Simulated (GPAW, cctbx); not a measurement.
## ScZn: deformation density and structure factors from DFT

Aim: compute the bonding part of the density of ScZn, find which reflections carry it, and see how it biases an ordinary refinement.

The structure was built from the caesium chloride structure type, with a starting volume within about 10 % of a database entry's, and then relaxed; it need not be the stable form. All numbers below are calculated.

## Step 1: Relax the structure

The density hangs on the geometry, so cell and atoms are relaxed first, with the symmetry held. The cutoff is set higher than for the density because stress converges slowly with plane waves.

Settings: GPAW 26.7.0, PBE, 570 eV, 6×6×6 k-points, Fermi–Dirac width 0.1 eV, BFGS to 0.03 eV/Å.

```text
cell
1.0
     3.340615560    0.000000000    0.000000000
     0.000000000    3.340615560    0.000000000
     0.000000000    0.000000000    3.340615560
Sc Zn
1 1
Direct
0.000000000 0.000000000 0.000000000
0.500000000 0.500000000 0.500000000
```

```console
$ OMP_NUM_THREADS=1 mpirun -n 4 gpaw python run.py > gpaw.log
```

```text
BFGS:    0       -6.665785        0.058581
BFGS:    1       -6.665925        0.047390
BFGS:    2       -6.666254        0.000006
cell  3.3479 3.3479 3.3479  90.00 90.00 90.00
volume 37.526 A^3, largest force 0.000 eV/A, largest stress 0.00 GPa
```

After 2 steps the volume has changed by +0.7 % and the energy by 0.000 eV; the largest stress left is 0.00 GPa. It took 24 s on 4 cores of Intel(R) Xeon(R) Processor @ 2.50GHz (Skylake/Cascade Lake) (shared host), peak memory 0.73 GiB.

Relaxed structure: Pm-3m (no. 221), a = 3.3479 Å, b = 3.3479 Å, c = 3.3479 Å, α = 90.00°, β = 90.00°, γ = 90.00°.

| atom | mult. | x | y | z |
| --- | --- | --- | --- | --- |
| Zn1 | 1 | 1/2 | 1/2 | 1/2 |
| Sc1 | 1 | 0 | 0 | 0 |

## Step 2: Density and charge transfer

X-rays see the whole electron density, so the PAW density is rebuilt with its core regions. Subtracting spherical free atoms from the same code cancels the cores and leaves the deformation density Δρ, the part due to bonding.

Settings: PBE, 450 eV, 7×7×7 k-points, Fermi–Dirac width 0.1 eV; primitive cell of 2 atoms.

```console
$ OMP_NUM_THREADS=1 mpirun -n 4 gpaw python run.py > gpaw.log
```

```text
|iter:   1|       0s |   -6.918389 | +0.36 |       |
|iter:   2|       0s |   -6.825900 | -1.29 | -1.34 |
|iter:   3|       1s |   -6.611554 | -1.22 | -1.39 |
...
|iter:   8|       3s |   -6.610897c| -6.32 | -4.03c|
|iter:   9|       3s |   -6.610896c| -6.58 | -4.44c|
|iter:  10|       4s |   -6.610896c| -7.51c| -5.59c|
```

```text
grid (36, 36, 36)  electrons 51.000  moved by bonding 0.338 e
deformation density beyond 0.5 A of the nuclei: max 0.033, min -0.091 e/A^3
atom        x       y       z   Voronoi charge  moment
Zn1    0.5000  0.5000  0.5000     -0.058       0.00
Sc2    0.0000  0.0000  0.0000      0.058       0.00
mean inner potential of superposed free atoms 18.682 V
total magnetic moment 0.000 muB
```

Deformation density in a plane through the shortest contact of the Zn atom at the origin, in 0.01 e/Å³ (clipped at ±99); x from -1.6 to 4.5 Å, y from 2.4 down to -2.4 Å:

```text
 -4  -4   1   1  -2   2   .   .  -1  -1   1   0  -6   .   .  -5
 -4   0   2   2   0  -2   1  -2  -3  -1   1   1  -2  -5  -5  -2
  1   3   3   2   1   0  -1  -2  -2  -1   1   1   1   1   1   2
  2   3   3   2   1   1   1   1   0  -1  -1  -1   0   1   2   3
  2   2   1  -3  -4  -2   1   2   0  -2  -4  -1  -1  -1   1   2
  1   2  -3  -6   .  -7  -2   1   0  -2  -1   .   2  -2   0   2
  1   1  -4   .   .   .  -3   1   0  -1   .   .   .   0   0   1
  1   1  -3  -8   .  -6  -2   2   1  -2   2   .  -2  -2   0   2
  0   2   1  -3  -4  -3   1   2   1  -1  -1  -1  -3  -3   0   2
  0   1   1   1   1   2   3   3   2   1   1   0  -1  -1   0   1
 -2  -1   0   0   1   3   3   2   1   1   1   1   1   0  -2  -2
 -4  -2   1  -2   0   2   2  -1  -5  -5  -2   1   1   0  -3  -3
  0   .   .   1  -1   1   1  -5   .   .  -7  -1   1   0  -1  -4
```

Atoms in or within 0.15 Å of the plane: Zn (0.0, 0.0), Sc (2.9, 0.0) Å. Dots mark points within about 0.45 Å of a nucleus; large values next to them are atomic features.

Zn gains most (-0.06 e) and Sc loses most (+0.06 e), as electronegativity suggests. Along the shortest contact from the Zn atom at the map's origin, Zn–Sc at 2.90 Å, Δρ is +0.01 e/Å³ at the midpoint and highest, +0.03, 2.32 Å from Zn (points within 0.5 Å of a nucleus left out): little piles up between the atoms, as is usual in a metallic crystal, which this run finds. At the midpoints of other shortest contacts it is +0.03 (Zn–Zn, 3.35 Å) and -0.01 (Sc–Sc, 3.35 Å) e/Å³. Point values carry grid noise of about 0.01 e/Å³. The run needed 10 iterations, 15 s.

## Step 3: From the density to structure factors

The Fourier components of Δρ, added to those of the free atoms, give the static X-ray structure factors; the Mott–Bethe relation turns them into the Fourier components V of the potential that fast electrons feel.

```text
static structure factors of the conventional cell: F in electrons, V (Mott-Bethe) in volts
   h  k  l      d  |F| table  |F| free   |F| DFT   change   |V| free  |V| DFT  change %
   0  1  0  3.3479     9.473     9.477     9.453   -0.024     0.653    0.621     -5.0
   0  1  1  2.3673    38.685    38.565    38.371   -0.193     8.512    8.645      1.6
   1  1  1  1.9329     8.683     8.563     8.418   -0.146     0.199    0.266     33.3
   0  2  0  1.6739    33.232    33.092    33.028   -0.064     6.129    6.151      0.4
   0  2  1  1.4972     7.955     7.826     7.799   -0.027     0.321    0.329      2.3
   1  2  1  1.3668    29.409    29.326    29.337    0.011     4.946    4.943     -0.0
   0  2  2  1.1837    26.550    26.515    26.523    0.008     4.190    4.189     -0.0
   1  2  2  1.1160     6.572     6.506     6.523    0.017     0.379    0.377     -0.7
   0  3  0  1.1160     6.572     6.506     6.537    0.032     0.379    0.375     -1.3
   0  3  1  1.0587    24.344    24.336    24.324   -0.012     3.650    3.652      0.0
   1  3  1  1.0094     5.940     5.897     5.924    0.027     0.386    0.383     -0.9
   2  2  2  0.9665    22.598    22.600    22.598   -0.002     3.240    3.240      0.0
   0  3  2  0.9285     5.359     5.337     5.361    0.023     0.386    0.383     -0.6
```

The largest X-ray change is -0.19 e on 011, 0.5 % of |F|. For electrons V goes as (Z − F)/g², so a change of F counts against Z − F, which is small at low angle and wherever the atoms' terms cancel: |V| of 111 moves by +33.3 % (0.20 to 0.27 V) against -1.7 % in |F|. The last three rows change by 0.03 e or less, against 0.19 e at the top: the effect is concentrated at low angle. The tabulated Hartree–Fock atoms differ from the free DFT atoms by up to 0.14 e, so the choice of reference atom matters too.

## Step 4: Which functional?

The same geometry is run with other functionals, to see whether the bonding signal is larger than the spread between approximations. Free atoms are LDA for LDA and PBE otherwise; meta-GGAs and hybrids keep PBE cores. Any other changed setting is in the row's label.

| run | ΔF 011 (e) | ΔF 111 (e) | ΔF 020 (e) | q(Zn) (e) | moved (e) | time |
| --- | --- | --- | --- | --- | --- | --- |
| PBE | -0.193 | -0.146 | -0.064 | -0.058 | 0.338 | 15 s |
| LDA | -0.183 | -0.144 | -0.071 | -0.060 | 0.320 | 16 s |
| RPBE | -0.193 | -0.147 | -0.053 | -0.061 | 0.354 | 16 s |
| r2SCAN | -0.199 | -0.141 | -0.054 | -0.108 | 0.381 | 28 s |
| PBE 300 eV | -0.199 | -0.147 | -0.067 | -0.060 | 0.346 | 12 s |
| PBE 650 eV | -0.193 | -0.145 | -0.064 | -0.058 | 0.340 | 18 s |
| PBE 3×3×3 | -0.180 | -0.156 | -0.094 | -0.055 | 0.347 | 15 s |
| PBE width 1.2 (unsound) | -0.110 | -0.140 | -0.034 | +0.062 | 0.250 | 20 s |

At the base's settings ΔF(011) spans -0.199 to -0.183 e, a spread of 8 % of the PBE value; over the three listed reflections the spread is at most 28 %, so the sign holds and the size hangs on the functional. The run marked unsound (smearing far too wide) misses ΔF(011) by 0.083 e. Times are from shared hosts.

## Step 5: Refining ordinary atoms against data with bonding

Routine crystallography fits spherical atoms. To see the bias, intensities are simulated from tabulated atoms plus the DFT change ΔF, so that bonding alone can misfit (1742 reflections of the full sphere, merged to the counts below, to 0.45 Å, 1.5 % proportional noise plus counting noise, assumed isotropic U as listed, Δρ smeared by the mean U) and refined with cctbx over different ranges.

```csv
range,data,R1,GooF,U Zn1 (true 0.0092),U Sc1 (true 0.0104),largest shift (Å),"Δρ max, min (e/Å³)"
all data,68,0.0030,0.97,0.0091,0.0104,0.0000,"0.11, -0.14"
"low resolution, d > 0.84",14,0.0031,1.12,0.0089,0.0103,0.0000,"0.10, -0.04"
"high order, d < 0.75",48,0.0027,0.82,0.0092,0.0104,0.0000,"0.06, -0.05"
"occupancies free, d > 0.7",23,0.0028,1.09,0.0090,0.0103,0.0000,"0.07, -0.07"
```

With all data GooF is 0.97, so at this noise the bonding hardly shows; the top residual peak, near noise level, lies 1.67 Å from Zn and 1.67 Å from Zn, between them. U of Zn1 is off by -3 % at low resolution and by +0 % from high-order data, where mostly the cores scatter (GooF 0.82). Symmetry fixes every coordinate, so the shifts are zero by construction. With Zn1 held at 1 and the scale free, the other occupancies refine to Sc1 1.000(0.002), within three s.u. of full.

## Step 6: Answer

Bonding moves 0.34 e in the primitive cell of ScZn and changes the structure factors of the conventional cell in the table above by at most 0.19 e (011, 0.5 %), and among reflections above 2 % of the strongest by up to 1.7 % (111). The shortest bond, Zn–Sc, has Δρ = +0.01 e/Å³ at its midpoint, with no localised bond charge. At the base's settings ΔF(011) spans -0.199 to -0.183 e, a spread of 8 % of the PBE value; over the three listed reflections the spread is at most 28 %, so the sign holds and the size hangs on the functional. With all data GooF is 0.97, so at this noise the bonding hardly shows. Limits: static density, frozen cores, no spin–orbit coupling.

[Outputs are excerpts: Python notices, other lines and further rows are left out; steps that failed or that the build refused (PBEsol, TPSS) are not shown.]

[Logs are printed without paths, hosts, clocks, repeated set-up lines and the standing remarks that a program may print on its own settings, such as how far it seeks lower states.]
